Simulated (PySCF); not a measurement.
Gas-phase reaction: 3 Ag₂ + 6 Cl ⇌ 2 Ag₃Cl₃

Computed with PySCF and rigid-rotor harmonic-oscillator thermochemistry at 1 bar. † marks an energy on the PBE0/def2-TZVP geometry and frequencies. MP2 and CCSD(T) freeze the core. Open shells (unrestricted): Cl (multiplicity 2, electronic degeneracy 6); the rest are closed-shell singlets. Spin-orbit splitting is ignored; it lowers the true energy and changes the entropy of Cl. Ag: scalar-relativistic def2 core potential, no spin-orbit coupling. MP2 isn't extrapolated to the basis-set limit; its ΔH°(298 K) is -2265.9 kJ in def2-SVP and -2271.0 kJ in def2-TZVPP. CCSD(T) isn't extrapolated to the basis-set limit. The harmonic model lacks anharmonicity and excited electronic states, which grow with temperature; levels with a mode under 35 cm⁻¹ are left out. Soft modes under 120 cm⁻¹ make the harmonic entropy rough for Ag₃Cl₃.

```json
[
 {"level": "BLYP/def2-TZVP†", "ΔE electronic, kJ": "-1926", "ΔH°(298 K), kJ": "-1914", "ΔS°(298 K), J/K": "-881", "ΔG°(1800 K), kJ": "-371"},
 {"level": "CCSD(T)/def2-SVP†", "ΔE electronic, kJ": "-2194", "ΔH°(298 K), kJ": "-2182", "ΔS°(298 K), J/K": "-881", "ΔG°(1800 K), kJ": "-640"},
 {"level": "HF/def2-TZVP†", "ΔE electronic, kJ": "-1670", "ΔH°(298 K), kJ": "-1658", "ΔS°(298 K), J/K": "-881", "ΔG°(1800 K), kJ": "-116"},
 {"level": "MP2/def2-SVP†", "ΔE electronic, kJ": "-2278", "ΔH°(298 K), kJ": "-2266", "ΔS°(298 K), J/K": "-881", "ΔG°(1800 K), kJ": "-724"},
 {"level": "MP2/def2-TZVPP†", "ΔE electronic, kJ": "-2283", "ΔH°(298 K), kJ": "-2271", "ΔS°(298 K), J/K": "-881", "ΔG°(1800 K), kJ": "-729"},
 {"level": "PBE0/def2-SVP†", "ΔE electronic, kJ": "-2232", "ΔH°(298 K), kJ": "-2220", "ΔS°(298 K), J/K": "-881", "ΔG°(1800 K), kJ": "-677"},
 {"level": "LDA/def2-TZVP†", "ΔE electronic, kJ": "-2605", "ΔH°(298 K), kJ": "-2593", "ΔS°(298 K), J/K": "-881", "ΔG°(1800 K), kJ": "-1051"},
 {"level": "ωB97M-V/def2-TZVP†", "ΔE electronic, kJ": "-2325", "ΔH°(298 K), kJ": "-2312", "ΔS°(298 K), J/K": "-881", "ΔG°(1800 K), kJ": "-770"}
]
```
ΔH° is lowest at LDA/def2-TZVP† and highest at HF/def2-TZVP†. No reference value is set beside these.
